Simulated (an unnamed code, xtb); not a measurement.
One start relaxed at several levels (xtb for GFN2-xTB, else the unnamed code in def2-TZVP; the unnamed code runs unrestricted): CAl3, start arrangement: rhombus, atoms in the order Al-C-Al-Al.

```xyz
4

Al    -1.0443     0.1895     0.2880
C     -0.1010     1.4076    -1.2921
Al     1.0443    -0.1895    -0.2880
Al     0.1010    -1.4076     1.2921
```
Charge 0, spin multiplicity 2.

Bonds are judged by distance (1.2 times the sum of covalent radii, 1.32 for bridging hydrogen, 1.5 where pieces are held stiffly; atoms across a flat four-ring of two O, N, S or halogen bridges, and doubly bridged s-block atoms, are not joined).

The multiplicity alone is fixed; the levels may sit in different spatial states.

```json
[
 {"level": "GFN2-xTB", "first stationary point": "minimum", "lowering from it (kcal/mol)": "0.0", "final structure": "network as at the start; planar, 5 bonds (1 Al with 2 neighbours, 2 Al with 3 neighbours, 1 C with 2 neighbours)", "point group": "C2v", "Al–Al bonds (Å)": "2.605 to 2.671", "Al–C bonds (Å)": "1.906", "lowest mode (cm⁻¹)": "121", "rough cost (core-s, shared machine)": "-"},
 {"level": "PBE-D3(BJ)", "first stationary point": "minimum", "lowering from it (kcal/mol)": "0.0", "final structure": "___", "point group": "C2v", "Al–Al bonds (Å)": "___", "Al–C bonds (Å)": "___", "lowest mode (cm⁻¹)": "___", "rough cost (core-s, shared machine)": "100"}
]
```

Problem. Estimate the withheld PBE-D3(BJ) entries.

Solution. 
- PBE-D3(BJ), final structure: planar, 4 bonds (3 Al with 2 neighbours, 1 C with 2 neighbours)
- PBE-D3(BJ), Al–Al bonds (Å): 2.668
- PBE-D3(BJ), Al–C bonds (Å): 1.882
- PBE-D3(BJ), lowest mode (cm⁻¹): 114

The multiplicity was held at 2; other spin states were not compared, and one may lie lower.
GFN2-xTB: Another start of this set ends 28.6 kcal/mol lower at this level (planar, 4 bonds (1 Al with 1 neighbour, 2 Al with 2 neighbours, 1 C with 3 neighbours); C2v).
GFN2-xTB: This xTB method has no spin polarisation; the multiplicity only sets the occupations.
PBE-D3(BJ): At the end point <S²> = 0.81.
